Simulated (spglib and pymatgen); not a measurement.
An unreduced description of a crystal follows.

```xyz
32
Lattice="5.9139 0.0000 0.0000 0.0000 10.4838 0.0000 -2.9569 -5.2419 4.1340" Properties=species:S:1:pos:R:3 pbc="T T T"
Al     2.1174     2.5213     1.5129
Al    -0.8396     2.5213     1.5129
B      3.5959     1.4041     2.5322
B      0.6389     1.4041     0.4936
B      0.6389     3.3869     3.8581
B      4.5555    -0.7316     0.7856
B      2.1048    -4.5063     3.9792
B     -0.3207     5.7742     2.2402
B      0.6389     0.8453     2.2029
B      2.6362     5.7742     0.7856
B      3.5959     4.1973     0.8229
B      2.1048     4.3070     3.1805
B      1.5986    -0.7316     2.2402
B     -0.3207    -0.7316     2.2402
B      4.5555     5.7742     0.7856
B      2.6362    -0.7316     0.7856
B      0.6389    -3.5862     3.3017
B      0.6389    -1.8549     3.3017
B      2.1048    -0.9349     3.9792
B      3.5959     3.6384     2.5322
B     -0.8270    -4.5063     3.9792
B     -0.8270     4.3070     3.1805
B     -0.8270     0.7356     3.1805
B      0.6389     4.1973     2.2029
B      0.6389     1.6557     3.8581
B      0.6389     3.6384     0.4936
B     -0.8270    -0.9349     3.9792
B      3.5959     0.8453     0.8229
B      2.1048     0.7356     3.1805
B      1.5986     5.7742     2.2402
Tb     0.6389     7.7632     0.6952
Tb     3.5959    -2.7206     2.3306
```

**Question.** Find the space group, the conventional cell and the occupied Wyckoff positions.

**Answer.** Orthorhombic, point group mmm, Pearson symbol oI64; the primitive cell holds 32 atoms. Sites, in one of the equivalent choices of origin:

Space group Imma (No. 74); a = 5.914 Å, b = 10.484 Å, c = 8.268 Å, α = β = γ = 90.00°

```json
[
 {"atom": "Tb", "site": "4e", "symmetry": "mm2", "x": "0.0000", "y": "0.2500", "z": "0.3489"},
 {"atom": "Al", "site": "4d", "symmetry": ".2/m.", "x": "0.2500", "y": "0.2500", "z": "0.7500"},
 {"atom": "B", "site": "8h", "symmetry": "m..", "x": "0.0000", "y": "0.1674", "z": "0.0337"},
 {"atom": "B", "site": "8h", "symmetry": "m..", "x": "0.0000", "y": "0.1434", "z": "0.6267"},
 {"atom": "B", "site": "8h", "symmetry": "m..", "x": "0.0000", "y": "0.5901", "z": "0.1666"},
 {"atom": "B", "site": "16j", "symmetry": "1", "x": "0.1623", "y": "0.0603", "z": "0.1620"},
 {"atom": "B", "site": "16j", "symmetry": "1", "x": "0.2479", "y": "0.5797", "z": "0.0483"}
]
```

Coordinates from mp-1201619 of the Materials Project (computed, not measured). (spglib and pymatgen; tolerance 0.01 Å.)
